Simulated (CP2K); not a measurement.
Band structure of a sheet of SnSe₂ (3 atoms in the cell).

```
CELL_PARAMETERS angstrom
      3.81246     0.00000     0.00000
     -1.90623     3.30169     0.00000
      0.00000     0.00000    17.09974
ATOMIC_POSITIONS crystal
  Sn 0.99910 0.98688 0.50141
  Se 0.33572 0.67534 0.58580
  Se 0.66518 0.33778 0.41279
```

Level of theory: CP2K with PBE, GPW, DZVP-MOLOPT-SR-GTH basis, GTH-PBE potentials (GTH_POTENTIALS).

Settings: CUTOFF = 400 Ry; REL_CUTOFF = 50 Ry; SMEAR/METHOD = GAUSSIAN; SIGMA = 0.1 eV; KPOINTS/SCHEME = MONKHORST-PACK 5 5 1; XC_FUNCTIONAL = PBE; Sn/BASIS_SET = DZVP-MOLOPT-SR-GTH-q4; Sn/POTENTIAL = GTH-PBE-q4; Se/BASIS_SET = DZVP-MOLOPT-SR-GTH-q6; Se/POTENTIAL = GTH-PBE-q6; METHOD = GPW; EPS_DEFAULT = 1e-10; EXTRAPOLATION = USE_GUESS; NGRIDS = 5.

The starting cell was generated: these elements placed on a structure prototype, without a prior relaxation; it need not be a known phase or ordering of this composition. Its atoms were displaced at random. Values carry the incompleteness of an atom-centred basis.

Task: Predict the gap along the standard path and the places of the band edges.

Result: The gap along the path is 1.06 eV, from a point between Γ and M to M; the smallest direct gap on it is 1.36 eV.

Levels in eV from the top of the valence band on the SCF mesh, bands 5 to 9:
```tsv
point	5	6	7	8	9
Γ	-0.69	-0.57	-0.23	-0.07	1.81
M	-2.57	-2.13	-0.49	-0.29	1.07
K	-3.76	-3.36	-0.62	-0.57	2.48
```

Higher empty bands are left out: an atom-centred basis made for the valence describes them poorly.
